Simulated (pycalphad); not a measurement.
Computed with pycalphad from the COST 507 light-alloy database (1999), at 1 atm. The data set is of 1999 and partly superseded. Kinetics are ignored, which matters at the lower temperatures.

Molar enthalpy of Zr-46.7Al (at.%) in equilibrium (SER reference):

```tsv
T (K)	H (kJ/mol)	phases
2350	51.91	LIQUID
2270	48.93	LIQUID
2190	45.95	LIQUID
2110	42.96	LIQUID
2030	40.00	LIQUID
1950	37.06	LIQUID
1870	34.14	LIQUID
1830	32.69	LIQUID
1790	31.25	LIQUID
1750	4.35	AL4ZR5 + AL3ZR2
1710	2.92	AL4ZR5 + AL3ZR2
1630	0.08	AL4ZR5 + AL3ZR2
1550	-2.73	AL4ZR5 + AL3ZR2
1470	-6.07	AL4ZR5 + ALZR
1390	-8.82	AL4ZR5 + ALZR
1310	-11.54	AL4ZR5 + ALZR
1230	-14.23	AL4ZR5 + ALZR
1150	-16.90	AL4ZR5 + ALZR
1070	-19.54	AL4ZR5 + ALZR
990	-22.17	AL4ZR5 + ALZR
910	-24.80	AL4ZR5 + ALZR
830	-27.36	AL4ZR5 + ALZR
750	-29.83	AL4ZR5 + ALZR
670	-32.22	AL4ZR5 + ALZR
590	-34.54	AL4ZR5 + ALZR
510	-36.79	AL4ZR5 + ALZR
```

Cooling from 1790 K to 1750 K, across the freezing range, releases 26.9 kJ/mol, or 439 J/g. The slope is 36 J/(mol K) in the liquid and 36 J/(mol K) just below the solidus, where it includes any heat of precipitation. Liquidus 1769 K, solidus 1765 K. Changes were sought between steps of 40 K, so a narrower field can be missed.

Database names, with the compositions (at.%) that they take in these runs: AL4ZR5: Zr 56 Al 44; AL3ZR2: Al 60 Zr 40; ALZR: Zr 50 Al 50.
